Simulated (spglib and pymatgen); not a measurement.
## LiNbZnO₄ structure problem

Data:

```xyz
28
Lattice="6.1719 0.0000 0.0000 0.0000 6.1719 0.0000 0.0000 0.0000 8.5054" Properties=species:S:1:pos:R:3 pbc="T T T"
Li     1.3542     0.0000     2.1263
Li     0.0000     1.3542     0.0000
Li     4.8176     0.0000     6.3790
Li     0.0000     4.8176     4.2527
Nb     4.8562     3.0859     6.3790
Nb     3.0859     4.8562     4.2527
Nb     1.3157     3.0859     2.1263
Nb     3.0859     1.3157     0.0000
Zn     1.5991     1.5991     5.3159
Zn     4.5727     1.5991     3.1895
Zn     4.5727     4.5727     1.0632
Zn     1.5991     4.5727     7.4422
O      1.6407     3.1931     4.1127
O      2.9787     1.6407     1.9863
O      4.5311     2.9787     8.3654
O      3.1931     4.5311     6.2390
O      1.6407     2.9787     0.1400
O      2.9787     4.5311     2.2663
O      4.5311     3.1931     4.3927
O      3.1931     1.6407     6.5190
O      0.1027     4.5467     2.0987
O      1.6251     0.1027     8.4777
O      6.0692     1.6251     6.3514
O      4.5467     6.0692     4.2251
O      0.1027     1.6251     2.1540
O      1.6251     6.0692     4.2803
O      6.0692     4.5467     6.4067
O      4.5467     0.1027     0.0276
```

**Question.** Reduce this cell to its standard setting and name the space group.

**Answer.** Tetragonal, point group 422, Pearson symbol tP28; the primitive cell holds 28 atoms. Sites, in one of the equivalent choices of origin:

Space group P4₃22 (No. 95); a = 6.1719 Å, b = 6.1719 Å, c = 8.5054 Å, α = 90.00°, β = 90.00°, γ = 90.00°

| atom | site | symmetry | x | y | z |
|---|---|---|---|---|---|
| Li | 4a | .2. | 0.0000 | 0.2194 | 0.0000 |
| Nb | 4b | .2. | 0.5000 | 0.7868 | 0.5000 |
| Zn | 4c | ..2 | 0.2591 | 0.2591 | 0.6250 |
| O | 8d | 1 | 0.2658 | 0.4826 | 0.0165 |
| O | 8d | 1 | 0.0166 | 0.2633 | 0.2532 |

The structure is the DFT-relaxed one (GGA, GGA+U or r2SCAN) of Materials Project entry mp-18037. (spglib and pymatgen; tolerance 0.01 Å.)
